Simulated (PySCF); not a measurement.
# From computed data to an observable: oscillator strength and radiative lifetime

C4H5ClSi, SMILES C=CC#C[SiH2]Cl.

Geometry optimised at r2SCAN-D4/def2-SVP. The geometry has at least one imaginary mode, so it is a saddle point at that level. This is a generated structure with no PubChem entry under its InChIKey; it may be hypothetical.

TDDFT-ωB97X/def2-SVPD (PySCF) puts the first singlet state with f over 0.02 at 5.29 eV (vertical), with the transition dipole (1.229, 0.035, -0.619) in atomic units.

**Question.** Find the oscillator strength, the wavelength and the radiative lifetime that this transition would have in vacuum if emission retraced absorption.

**Answer.** 
|μ|² = 1.8948 au, so |μ| = 3.50 D. ΔE = 5.29/27.211 = 0.1944 hartree. f = (2/3) ΔE |μ|² = 0.246 (the program prints 0.245).
λ = 1239.84/5.29 = 234 nm; ν = 42667 cm⁻¹.
Einstein's coefficient A = 0.6670 ν² f s⁻¹ (ν in cm⁻¹) = 3.0e8 s⁻¹, so τ = 1/A = 3.4 ns. This state is S2; the lower singlet has f = 0.000. The figure is the radiative limit of this one transition; relaxation, internal conversion, crossing to triplets and a medium change what is measured.
